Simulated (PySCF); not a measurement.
Gas-phase reaction: Hg + 2 FO → HgF2 + O2

Energies from PySCF, thermal terms from the rigid-rotor harmonic-oscillator model, ideal gas at 1 bar. † marks an energy on the PBE0/def2-TZVP geometry and frequencies; other levels use their own. MP2 and CCSD(T) freeze the core. Open shells (unrestricted): FO (multiplicity 2), O2 (multiplicity 3); the rest are closed-shell singlets. Spin-orbit splitting is ignored; it lowers the true energy and changes the entropy of FO. Hg: scalar-relativistic def2 core potential, no spin-orbit coupling. MP2 isn't extrapolated to the basis-set limit. CCSD(T) isn't extrapolated to the basis-set limit.

```json
[
 {"level": "CCSD(T)/def2-TZVPP†", "ΔH°(298 K), kJ": "[?]"},
 {"level": "HF/def2-TZVP†", "ΔH°(298 K), kJ": "-499"},
 {"level": "MP2/def2-SVP†", "ΔH°(298 K), kJ": "[?]"},
 {"level": "PBE0/def2-SVP†", "ΔH°(298 K), kJ": "-552"},
 {"level": "PBE0/def2-TZVP", "ΔH°(298 K), kJ": "[?]"},
 {"level": "ωB97M-V/def2-TZVP†", "ΔH°(298 K), kJ": "-587"}
]
```

### Question
Complete the blanks.

### Answer

- CCSD(T)/def2-TZVPP†, ΔH°(298 K), kJ: -560
- MP2/def2-SVP†, ΔH°(298 K), kJ: -578
- PBE0/def2-TZVP, ΔH°(298 K), kJ: -568
